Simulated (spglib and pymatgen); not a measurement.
Space group P4/mmm (No. 123); a = b = 4.305 Å, c = 8.232 Å, α = β = γ = 90.00°

| atom | site | symmetry | x | y | z |
|---|---|---|---|---|---|
| Eu | 2g | 4mm | 0.0000 | 0.0000 | 0.2595 |
| B | 1c | 4/mmm | 0.5000 | 0.5000 | 0.0000 |
| Pd | 2f | mmm. | 0.0000 | 0.5000 | 0.0000 |
| Pd | 2e | mmm. | 0.0000 | 0.5000 | 0.5000 |
| Pd | 2h | 4mm | 0.5000 | 0.5000 | 0.2580 |

**Question.** Expand the sites to the full conventional cell.

**Answer.** 9 atoms, in fractional coordinates:

```
atom       x       y       z
----  ------  ------  ------
Eu    0.0000  0.0000  0.2595
Eu    0.0000  0.0000  0.7405
B     0.5000  0.5000  0.0000
Pd    0.0000  0.5000  0.0000
Pd    0.5000  0.0000  0.0000
Pd    0.0000  0.5000  0.5000
Pd    0.5000  0.0000  0.5000
Pd    0.5000  0.5000  0.2580
Pd    0.5000  0.5000  0.7420
```

The structure is the DFT-relaxed one (GGA, GGA+U or r2SCAN) of Materials Project entry mp-1225365. Worked out with spglib and pymatgen to 0.01 Å.
